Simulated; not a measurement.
# Formation energy and levels of the antisite O_F (site 1) in Li2NbOF5 (Cm)

Aim: at which Fermi levels does O_F (site 1) in Li2NbOF5 (Cm) change its charge? The model is a cell of 72 host atoms with 1 F taken out and 1 O put in.

Main program and level: unnamed code; place-levels on PBEsol runs: charge-transition levels and formation energies with image-charge correction and potential alignment at the atomic sites; PAW set soft_1.

## 1. The starting structure

The cell holds 72 atoms: 16 Li, 8 Nb, 9 O and 39 F. Its edges and angles: a = 9.929 Å, b = 9.929 Å, c = 9.109 Å, α = 90.5°, β = 90.5°, γ = 119.8°. It derives from Li2NbOF5 (space group Cm). Nearest the centre at fractional (0.337, 0.498, 0.620): O15 at 0.00 Å, Nb66 at 1.96 Å, Li10 at 2.05 Å, Li29 at 2.14 Å, O67 at 2.74 Å, F5 at 2.75 Å, F18 at 2.75 Å, F25 at 2.76 Å.

As a file:

```xyz
72
Lattice="4.9800 -8.5893 -0.0124 4.9800 8.5893 -0.0124 -0.1358 0.0000 9.1076" Properties=species:S:1:pos:R:3 pbc="T T T"
Li    2.4890    1.3599    2.3003
Li    2.4890   -1.3599    2.3003
Nb    0.1233    0.0000    0.0910
O     1.5299    0.0000    1.1278
F     3.3396    0.0000    3.3786
F     4.1414    1.3762    1.0843
F     3.1873   -2.9190    3.3932
F     3.1873    2.9190    3.3932
F     4.1414   -1.3762    1.0843
Li    2.4211    1.3599    6.8541
Li    2.4211   -1.3599    6.8541
Nb    0.0554    0.0000    4.6449
O     1.4620    0.0000    5.6816
F     3.2717    0.0000    7.9324
O     4.0735    1.3762    5.6381
F     3.1194   -2.9190    7.9470
F     3.1194    2.9190    7.9470
F     4.0735   -1.3762    5.6381
Li    4.9790    5.6546    2.2941
Li    4.9790    2.9347    2.2941
Nb    2.6132    4.2946    0.0848
O     4.0198    4.2946    1.1216
F     5.8296    4.2946    3.3723
F     6.6314    5.6709    1.0781
F     5.6773    1.3756    3.3870
F     5.6773    7.2137    3.3870
F     6.6314    2.9184    1.0781
Li    4.9111    5.6546    6.8479
Li    4.9111    2.9347    6.8479
Nb    2.5454    4.2946    4.6386
O     3.9520    4.2946    5.6754
F     5.7617    4.2946    7.9261
F     6.5635    5.6709    5.6319
F     5.6094    1.3756    7.9408
F     5.6094    7.2137    7.9408
F     6.5635    2.9184    5.6319
Li    4.9790   -2.9347    2.2941
Li    4.9790   -5.6546    2.2941
Nb    2.6132   -4.2946    0.0848
O     4.0198   -4.2946    1.1216
F     5.8296   -4.2946    3.3723
F     6.6314   -2.9184    1.0781
F     5.6773   -7.2137    3.3870
F     5.6773   -1.3756    3.3870
F     6.6314   -5.6709    1.0781
Li    4.9111   -2.9347    6.8479
Li    4.9111   -5.6546    6.8479
Nb    2.5454   -4.2946    4.6386
O     3.9520   -4.2946    5.6754
F     5.7617   -4.2946    7.9261
F     6.5635   -2.9184    5.6319
F     5.6094   -7.2137    7.9408
F     5.6094   -1.3756    7.9408
F     6.5635   -5.6709    5.6319
Li    7.4689    1.3599    2.2879
Li    7.4689   -1.3599    2.2879
Nb    5.1032    0.0000    0.0786
O     6.5098    0.0000    1.1154
F     8.3195    0.0000    3.3661
F     9.1214    1.3762    1.0718
F     8.1672   -2.9190    3.3808
F     8.1672    2.9190    3.3808
F     9.1214   -1.3762    1.0718
Li    7.4011    1.3599    6.8417
Li    7.4011   -1.3599    6.8417
Nb    5.0353    0.0000    4.6324
O     6.4419    0.0000    5.6692
F     8.2517    0.0000    7.9199
F     9.0535    1.3762    5.6257
F     8.0994   -2.9190    7.9346
F     8.0994    2.9190    7.9346
F     9.0535   -1.3762    5.6257
```

Screening for the image-charge correction: ε∞ = principal values (2.54, 2.58, 2.82), ε0 = principal values (8.52, 8.70, 12.36), computed on the host (DFPT, PBEsol, on the r2SCAN cell), and a cell off the functional's own equilibrium shifts the ionic part.

The cell's shortest repeat is 9.1 Å.

## 2. What was run first

Levels follow from differences of total energies between charge states, each relaxed by itself.

Each atom starts 0.05 Å or so off its site in a random direction. Forces are taken at one point at (¼, ¼, ¼). The cell holds 1 electron more than the neutral one, with a uniform background that keeps it neutral on the whole.

The sampling was tested on the host first: at the k-points planned (1x1x1 shifted 0.25 0.25 0.25) its energy lies 0.000 eV an atom from the dense-mesh value, under the bound of 0.02 eV set for this test; that bounds the host's error, not the defect's.

One state's input; the others differ in charge, spin, start and seed, and in occupations where the table says so.

qm1.relax/input.yaml

```yaml
crystal:
  lattice:
    - [2.48997597, -4.29464922, -0.00622211]
    - [2.48997597, 4.29464922, -0.00622211]
    - [-0.0678763, 0.0, 4.55381182]
  atoms:
    - { symbol: Li, position: [0.34837542, 0.66503687, 0.50652759] }
    - { symbol: Li, position: [0.66503687, 0.34837542, 0.50652759] }
    - { symbol: Nb, position: [0.02502686, 0.02502686, 0.02006026] }
    - { symbol: O, position: [0.31059248, 0.31059248, 0.24851018] }
    - { symbol: F, position: [0.68074391, 0.68074391, 0.74377746] }
    - { symbol: F, position: [0.67466673, 0.99512355, 0.24038797] }
    - { symbol: F, position: [0.99004759, 0.31036358, 0.74691449] }
    - { symbol: F, position: [0.31036358, 0.99004759, 0.74691449] }
    - { symbol: F, position: [0.99512355, 0.67466673, 0.24038797] }
  supercell: [2, 2, 2]
  defects: [{ substitution: { at: 14, symbol: O } }]
total_charge: -1
basis:
  ecutwfc: 420
  xc_grid: 2
hamiltonian:
  xc: pbesol
  pseudopotentials: { kind: paw, paw: { folder: soft_1 }, xc_functional: pbe }
kpoints:
  mp_grid: { grid: [1, 1, 1], shift: [0.25, 0.25, 0.25] }
scf:
  occupations: { method: fixed }
  max_iter: 80
output:
  forces: true
  charged_corrections:
    epsilon: [[2.72, 0.0, 0.12], [0.0, 2.54, 0.0], [0.12, 0.0, 2.68]]
    static_epsilon: [[9.45, 0.0, -1.48], [0.0, 8.52, 0.0], [-1.48, 0.0, 11.61]]
relax:
  f_tol: 0.02
  max_steps: 80
  random_displacement: { amplitude: 0.05, seed: 983 }
checkpoint:
  write: "../qm1.relax.run"
  compress: false
  write_wavefunctions: true
  write_every: 100000
```

Launch:

```
$ dft run input.yaml --threads 4 --pin off --max-ram 7536MiB --backend cpu --events-out ev --progress --plain --runs-dir out
```

Defect states can disperse in a cell of this size, so the energy is taken again at a 2×2×2 shifted mesh, on the relaxed structure.

The run of this state that the levels use, under PBEsol:

qm1.point/input.yaml

```yaml
crystal:
  checkpoint: "../qm1.relax.run"
  host: checkpoint
total_charge: -1
basis:
  ecutwfc: 420
  xc_grid: 2
hamiltonian:
  xc: pbesol
  pseudopotentials: { kind: paw, paw: { folder: soft_1 }, xc_functional: pbe }
kpoints:
  mp_grid: { grid: [2, 2, 2], shift: [0.5, 0.5, 0.5] }
scf:
  occupations: { method: fermi_dirac, width: 0.01 }
  max_iter: 80
output:
  forces: true
  eigenvalues: true
  charged_corrections:
    epsilon: [[2.72, 0.0, 0.12], [0.0, 2.54, 0.0], [0.12, 0.0, 2.68]]
    static_epsilon: [[9.45, 0.0, -1.48], [0.0, 8.52, 0.0], [-1.48, 0.0, 11.61]]
    defect_position: [0.337333, 0.497562, 0.620194]
  eigenstates: { localisation: true }
  populations: true
  band_densities: [{ bands: [v1, v1] }, { bands: [c1, c1] }]
  write_density: true
  write_potential: true
  volumetric_format: npy
  elf: true
checkpoint:
  read: "../qm1.relax.run"
  write: "../qm1.point.run"
  compress: false
  write_wavefunctions: false
  write_every: 100000
```

Relaxations under PBEsol at one point at (¼, ¼, ¼); times on 4 threads of Arm Neoverse V1, shared host:

```csv
charge,moment (μB),occupations,outcome,steps,largest displacement against the far atoms (Å),time
−1,0,fixed,converged,8,0.21,1.7 min
0,1,fixed,converged,9,0.15,3.9 min
```

Single points under PBEsol at a 2×2×2 shifted mesh; times on 4 threads of Arm Neoverse V1, shared host:

```csv
charge,moment (μB),occupations,outcome,time
−1,0,fermi-dirac,converged,80 s
0,1,fermi-dirac,converged,3.3 min
```

Distances (Å) from O15 to the nearest atoms after relaxation with PBEsol:

```csv
charge,moment (μB),1.,2.,3.,4.,5.,6.
−1,0,Nb 1.79,Li 1.93,Li 1.98,O 2.76,F 2.79,F 2.81
0,1,Nb 1.85,Li 2.12,Li 2.12,O 2.50,F 2.67,F 2.77
```

## 3. place-levels, PBEsol

A charged cell interacts with its images and the background, and its potential has another zero than the host's. place-levels removes the first by a point-charge model, screened by the static dielectric constant since the ions have relaxed around the charge, and the second by comparing potentials at atoms far from the defect.

The host is a run of the defect-free crystal in the same cutoffs, grids and k-points, so that basis and sampling errors cancel in part in the differences. The host is run in a cell of 9 atoms on a matching mesh. Its band edges are searched through the zone by a band path, so the gap is smaller than, or equal to, that on the mesh. Chemical potentials are energies per atom of F (F2 molecule) and O (O2 molecule), run with the same functional and cutoff.

levels.point.yaml

```yaml
host:
  run: host.point.run
states: [qm1.point.run, q0_M1.point.run]
geometry_from:
  qm1.point.run: qm1.relax.run
  q0_M1.point.run: q0_M1.relax.run
  host.point.run: host.relax.run
chemical_potentials:
  F:
    energy: -797.650638
    dataset: "<sha256 of the dataset>"
  O:
    energy: -558.291301
    dataset: <sha256 of the dataset>
epsilon:
  - [2.72, 0.0, 0.12]
  - [0.0, 2.54, 0.0]
  - [0.12, 0.0, 2.68]
static_epsilon:
  - [9.45, 0.0, -1.48]
  - [0.0, 8.52, 0.0]
  - [-1.48, 0.0, 11.61]
vertical:
  - { from: qm1.point.run, to: qm1.point_neutral.run }
```

Launch:

```
$ dft place-levels levels.point.yaml -- --threads 4 --pin off --max-ram 7536MiB
```

Numbers of over 12 decimals in the logs are rounded to 6 here.

Output:

```text
[... repeated set-up lines and file paths are left out, and long positions are rounded to six places ...]
(0/-1) 1.325 eV above the valence edge, 3.021 eV under the conduction edge
formation energy of charge 0: +3.576 eV with the Fermi level at the valence edge
formation energy of charge -1: +4.901 eV with the Fermi level at the valence edge
vertical -1 to 0: no energy, since no alignment is typed
  the change from vertical[0].from (qm1.point.run) to vertical[0].to (qm1.point_neutral.run): by its potential at epsilon [[2.72, 0, 0.12], [0, 2.54, 0], [0.12, 0, 2.68]] it stands at 0.500 0.546 0.574, with an rms radius of about 2.7 Å (1.7 1.3 1.7 Å across [...]
  edges by pbesol, gap 4.346 eV; the host is sampled to repeats of 19.92 Å
  the defect's cells are sampled to repeats of 19.92 Å, like sampling
  charge 0: +0.000 eV for its dipole among its images, +0.000 omitted
  charge -1: -75553.7185 eV with its correction of +0.225 eV, at epsilon [[9.45, 0, -1.48], [0, 8.52, 0], [-1.48, 0, 11.61]], aligned at sites: +0.0038 eV, mean over 41 atomic sites at or beyond 4.55 Å from the defect at [0.3373, 0.4976, 0.6202], with [...]
  of states[1] (q0_M1.point.run): its displacements don't fall off away from the defect: farther atoms stand 0.029 Å off the host's places. [...]
  of states[0] (qm1.point.run): it parts from the run at its places by a charge that spreads by about 1.7 Å along one vector (1.5 Å or more is wide), by its potential at epsilon [[2.72, 0, 0.12], [0, 2.54, 0], [0.12, 0, 2.68]], taken for that of held ions [...]
  of vertical[0].from (qm1.point.run): its displacements don't fall off away from the defect: farther atoms stand 0.095 Å off the host's places. [...]
  vertical[0].to (qm1.point_neutral.run): levels filled in part (TS 0.007 eV): its energy is of no whole electron's
  of vertical[0].to (qm1.point_neutral.run): its displacements don't fall off away from the defect: farther atoms stand 0.095 Å off the host's places. [...]
```

It took 0.22 s on 4 threads of Arm Neoverse V1, shared host.

Levels between the charges placed, in eV above the valence top:

```csv
,gap (eV),(0/−1)
PBEsol,4.35,1.32
```

Corrections by state:

```csv
charge,moment (μB),image terms and alignment (eV),band filling (eV),ε used,"over the lowest of its charge, as the program ranks them, band filling apart (eV)"
0,1.0,0.000,-,-,0.000
−1,0.0,0.225,-,"principal values (8.52, 8.70, 12.36)",0.000
```

The charged structures listed were also run neutral, and place-levels reads from each pair, by the potential or the spins, how wide the charge is by which they differ; that can be the carrier of either run.

```csv
charge,rms radius (Å),spread where it is widest against the cell (Å),wide from (Å),reading
−1,2.7,1.68,1.49,wide
```

The neutral runs of these pairs need not share the spin of the lowest neutral state, and very wide values only mean spread over the cell.

From the program's caveats on the states, each cut to its opening words:

- charge 0 (1 μB): its displacements don't fall off away from the defect: farther atoms stand 0.029 Å off the host's places
- charge −1: it parts from the run at its places by a charge that spreads by about 1.7 Å along one vector (1.5 Å or more is wide), by its potential at epsilon [[2.72, 0, [...]
- charge −1: its displacements don't fall off away from the defect: farther atoms stand 0.095 Å off the host's places

Chemical potentials of the elements' reference phases, run alike. Formation energies (elemental references), with the Fermi level at the valence top and at the conduction bottom (gap 4.35 eV):

```csv
charge,at valence top (eV),at conduction bottom (eV),correction included (eV)
0,3.58,3.58,0.00
−1,4.90,0.55,0.23
```

```json
{"Fermi level (eV)": "0.00", "lowest formation energy (eV)": "3.58"}
{"Fermi level (eV)": "0.39", "lowest formation energy (eV)": "3.58"}
{"Fermi level (eV)": "0.79", "lowest formation energy (eV)": "3.58"}
{"Fermi level (eV)": "1.18", "lowest formation energy (eV)": "3.58"}
{"Fermi level (eV)": "1.58", "lowest formation energy (eV)": "3.32"}
{"Fermi level (eV)": "1.97", "lowest formation energy (eV)": "2.93"}
{"Fermi level (eV)": "2.37", "lowest formation energy (eV)": "2.53"}
{"Fermi level (eV)": "2.77", "lowest formation energy (eV)": "2.13"}
{"Fermi level (eV)": "3.16", "lowest formation energy (eV)": "1.74"}
{"Fermi level (eV)": "3.56", "lowest formation energy (eV)": "1.34"}
{"Fermi level (eV)": "3.95", "lowest formation energy (eV)": "0.95"}
{"Fermi level (eV)": "4.35", "lowest formation energy (eV)": "0.55"}
```

## 4. The same at the relaxations' own k-points

The relaxations' own energies give the levels at their sampling, for comparison.

levels.relax_mesh.yaml

```yaml
host:
  run: host.relax.run
states: [qm1.relax.run, q0_M1.relax.run]
chemical_potentials:
  F:
    energy: -797.650638
    dataset: "<sha256 of the dataset>"
  O:
    energy: -558.291301
    dataset: <sha256 of the dataset>
```

Launch:

```
$ dft place-levels levels.relax_mesh.yaml -- --threads 4 --pin off --max-ram 7536MiB
```

Output:

```text
(0/-1) 1.316 eV above the valence edge, 3.031 eV under the conduction edge
formation energy of charge 0: +3.584 eV with the Fermi level at the valence edge
formation energy of charge -1: +4.901 eV with the Fermi level at the valence edge
  edges by pbesol, gap 4.347 eV; the host is sampled to repeats of 13.53 Å
[... the lines on each state left out ...]
```

Run time: 0.09 s. Hardware: 4 threads.

Levels between neighbouring charges, in eV above the valence top:

```csv
,gap (eV),(0/−1)
"one point at (¼, ¼, ¼)",4.35,1.32
a 2×2×2 shifted mesh,4.35,1.32
```

Going from one point at (¼, ¼, ¼) to a 2×2×2 shifted mesh moves the levels that carry no band-filling term by up to 0.01 eV and formation energies against the elements by up to 0.01 eV.

## 5. Summary of results

| Property | Result |
| --- | --- |
| gap of the host | 4.35 eV (PBEsol) |
| level (0/minus 1) | 1.32 eV above the valence top |
| lowest of the charges placed, just above the valence top (0.02 eV) | 0 |
| lowest of the charges placed, just below the conduction bottom (0.02 eV) | −1 |
| lowest formation energy at mid-gap of the charges run, elemental references | 2.73 eV |

What this shows: Of the charges placed (−1 and 0), the lowest changes at 1.32 eV (0/−1) above the valence top, in a gap of 4.35 eV. Charges above 0 and below −1 were not placed, so these runs say nothing of levels that involve them. States placed: 0 at 1 μB; −1 at 0 μB. Other spin states or structures, where not listed, weren't placed. Going from one point at (¼, ¼, ¼) to a 2×2×2 shifted mesh moves the levels that carry no band-filling term by up to 0.01 eV and formation energies against the elements by up to 0.01 eV. What this leaves open: PBEsol makes the gap too small and tends to spread out bound carriers; where a gas molecule sets a chemical potential or the host's formation energy, its binding is uncorrected.

[Logs are printed without paths, hosts, clocks, repeated set-up lines and the standing remarks that a program may print on its own settings, such as how far it seeks lower states.]

[Hosts, paths, dates, database ids (printed as entryN), source tags and the programs' standing remarks are cut or masked in the printed files.]

[Where a table of states has a column of steps, it counts the stored structures, which are thinned; the runs took as many ionic steps or more.]

[A defect's name tells the site on which it was built; relaxed atoms can leave that site.]

[For some hosts the program warned that the k-mesh of the response run may be too coarse for force constants and the static dielectric constant; such warnings are not shown here.]
